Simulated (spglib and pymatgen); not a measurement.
# K₃Bi₂(AsO₄)₃ in C2/c

```cif
data_As12Bi8K12O48
_chemical_formula_sum 'K12 Bi8 As12 O48'
_space_group_name_H-M_alt 'C2/c'
_space_group_IT_number 15
_space_group_name_Hall '-C 2yc'
_cell_length_a 14.22786
_cell_length_b 14.05122
_cell_length_c 7.17744
_cell_angle_alpha 90.000
_cell_angle_beta 114.730
_cell_angle_gamma 90.000
loop_
_atom_site_label
_atom_site_type_symbol
_atom_site_symmetry_multiplicity
_atom_site_Wyckoff_symbol
_atom_site_fract_x
_atom_site_fract_y
_atom_site_fract_z
_atom_site_occupancy
K1 K 4 e 0.00000 0.01390 0.75000 1
K2 K 4 e 0.00000 0.72410 0.25000 1
K3 K 4 b 0.00000 0.50000 0.00000 1
Bi1 Bi 8 f 0.26400 0.35190 0.33430 1
As1 As 8 f 0.24440 0.10580 0.13930 1
As2 As 4 e 0.00000 0.24620 0.25000 1
O1 O 8 f 0.35760 0.06700 0.13950 1
O2 O 8 f 0.26770 0.18410 0.34430 1
O3 O 8 f 0.07500 0.31730 0.17260 1
O4 O 8 f 0.32750 0.33560 0.09100 1
O5 O 8 f 0.06690 0.16820 0.45200 1
O6 O 8 f 0.17040 0.01350 0.16250 1
```

### Question
Decompose the zone-centre vibrations into irreducible representations and say which are IR or Raman active.

### Answer
Point group 2/m, 40 atoms in the primitive cell, 120 modes. Γ = 27Ag + 30Bg + 30Au + 33Bu. Acoustic: Au + 2Bu. IR active: 29Au + 31Bu. Raman active: 27Ag + 30Bg. Silent: none. (Labels as in phonopy's character tables, standard setting.)

The structure is the DFT-relaxed one (GGA, GGA+U or r2SCAN) of Materials Project entry mp-561369. By spglib and pymatgen, symprec 0.01 Å.
